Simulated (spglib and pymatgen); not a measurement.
**PrSiIr: a form to analyse**

PrSiIr: cubic, a = 6.3648 Å, b = 6.3648 Å, c = 6.3648 Å, α = 90.00°, β = 90.00°, γ = 90.00°.

Give the spacings of the planes (021) and (0 -2 3) and the angle between them.

d(021) = 2.846 Å, d(0 -2 3) = 1.765 Å, angle between normals 97.1°; both lie in the zone [100].

Compute d for (031) and (1 -2 1) and their interplanar angle.

d(031) = 2.013 Å, d(1 -2 1) = 2.598 Å, angle between normals 130.2°; both lie in the zone [5 1 -3].

Give the spacings of the planes (-2 3 1) and (-1 -1 3) and the angle between them.

d(-2 3 1) = 1.701 Å, d(-1 -1 3) = 1.919 Å, angle between normals 80.7°; both lie in the zone [211].

Structure: Materials Project mp-1209346, relaxed with DFT. (spglib and pymatgen; tolerance 0.01 Å.)
